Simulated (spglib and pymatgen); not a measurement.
Space group P-3m1 (No. 164); a = 4.512 Å, b = 4.512 Å, c = 5.283 Å, α = 90.00°, β = 90.00°, γ = 120.00°

| atom | site | symmetry | x | y | z |
|---|---|---|---|---|---|
| Na | 2d | 3m. | 0.6667 | 0.3333 | 0.2799 |
| Pd | 1a | -3m. | 0.0000 | 0.0000 | 0.0000 |
| C | 2c | 3m. | 0.0000 | 0.0000 | 0.3799 |

In the conventional cell, repeated periodically, the C atom at (0.0000, 0.0000, 0.3799) of the first cell is replaced by Sc; no atom relaxes.

Q: Give the symmetry of the changed crystal and its independent sites.

A: Trigonal, point group 3m (order 6, from 12), Pearson symbol hP5. Sites in one of the equivalent settings:

Space group P3m1 (No. 156); a = 4.512 Å, b = 4.512 Å, c = 5.283 Å, α = 90.00°, β = 90.00°, γ = 120.00°

```json
[
 {"atom": "Na", "site": "1b", "symmetry": "3m.", "x": "0.3333", "y": "0.6667", "z": "0.7201"},
 {"atom": "Na", "site": "1c", "symmetry": "3m.", "x": "0.6667", "y": "0.3333", "z": "0.2799"},
 {"atom": "Pd", "site": "1a", "symmetry": "3m.", "x": "0.0000", "y": "0.0000", "z": "0.0000"},
 {"atom": "C", "site": "1a", "symmetry": "3m.", "x": "0.0000", "y": "0.0000", "z": "0.6201"},
 {"atom": "Sc", "site": "1a", "symmetry": "3m.", "x": "0.0000", "y": "0.0000", "z": "0.3799"}
]
```

The structure is the DFT-relaxed one (GGA, GGA+U or r2SCAN) of Materials Project entry mp-4823. Analysis: spglib and pymatgen, 0.01 Å.
